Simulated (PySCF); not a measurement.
Gas-phase reaction: CH₂Cl₂ + CH₄ → Cl₂ + C₂H₆

Energies from PySCF, thermal terms from the rigid-rotor harmonic-oscillator model, ideal gas at 1 bar. 'Table' is the NASA 1993 thermochemical table (part measured, part estimated). † marks an energy on the PBE0/def2-TZVP geometry and frequencies; other levels use their own. MP2 freezes the core. 6-31G* has spherical d functions here. All species are closed-shell singlets. B3LYP is the form with VWN-RPA correlation. MP2 isn't extrapolated to the basis-set limit.

MP2/def2-SVP† gives ΔH°(298 K) = 97.4 kJ.

Task: What does B3LYP/6-31G* give, and where does the table lie?

Result: B3LYP/6-31G*: 94.0 kJ. Table: 86.1 kJ.
